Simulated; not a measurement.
Input (CCSD(T)/aug-cc-pV(D+d)Z):
A basis named .json is the Basis Set Exchange file of that set.

Input for the program:
```yaml
crystal:
  periodic: [false, false, false]
  atoms:
    - {symbol: Al, position_ang: [0.61554173, -0.06111989, -0.17309377]}
    - {symbol: F, position_ang: [-0.58758638, 1.05964830, -0.74219183]}
    - {symbol: F, position_ang: [-0.30152945, -0.97136402, 0.99221616]}
basis:
  gaussian:
    orbitals: aug-cc-pV_D+d_Z.json
total_charge: -1
magnetization: {spin_polarized: false}
correlation: {method: ccsd_t, electrons: outside_noble_gas}
```

End of the output:

```
7 core orbitals not correlated
reference -11999.92399958 eV, -440.9890731439 hartree; 9, 9 occupied and 62, 62 virtual orbitals, 760 factors
second order -13.29760403 eV of doubles, -0.00000000 eV of singles
coupled cluster: 0.17 GiB planned
cycle   1  -13.54327486 eV  change   -1.5e-1 eV  update   3.0e-2
cycle   2  -13.56684341 eV  change   -2.4e-2 eV  update   8.3e-3
cycle   3  -13.56636124 eV  change    4.8e-4 eV  update   5.1e-3
cycle   4  -13.56886817 eV  change   -2.5e-3 eV  update   1.6e-3
cycle   5  -13.56911177 eV  change   -2.4e-4 eV  update   7.1e-4
cycle   6  -13.56911909 eV  change   -7.3e-6 eV  update   3.0e-4
cycle   7  -13.56914037 eV  change   -2.1e-5 eV  update   9.7e-5
cycle   8  -13.56912527 eV  change    1.5e-5 eV  update   2.8e-5
cycle   9  -13.56912460 eV  change    6.7e-7 eV  update   9.3e-6
perturbative correction -0.34073490 eV, -0.0125217765 hartree
Total energy: -12013.83385908 eV, -441.5002510520 hartree
```
